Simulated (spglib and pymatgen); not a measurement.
Space group Cmcm (No. 63); a = 3.162 Å, b = 8.482 Å, c = 3.095 Å, α = 90.00°, β = 90.00°, γ = 90.00°

```json
[
 {"atom": "B", "site": "4c", "symmetry": "m2m", "x": "0.0000", "y": "0.4390", "z": "0.2500"},
 {"atom": "W", "site": "4c", "symmetry": "m2m", "x": "0.0000", "y": "0.1446", "z": "0.2500"}
]
```

**Question.** List all atoms of the conventional cell.

**Answer.** 8 atoms, in fractional coordinates:

```
atom       x       y       z
----  ------  ------  ------
B     0.0000  0.4390  0.2500
B     0.0000  0.5610  0.7500
B     0.5000  0.0610  0.7500
B     0.5000  0.9390  0.2500
W     0.0000  0.1446  0.2500
W     0.0000  0.8554  0.7500
W     0.5000  0.3554  0.7500
W     0.5000  0.6446  0.2500
```

The structure is the DFT-relaxed one (GGA, GGA+U or r2SCAN) of Materials Project entry mp-1008487. Analysis: spglib and pymatgen, 0.01 Å.
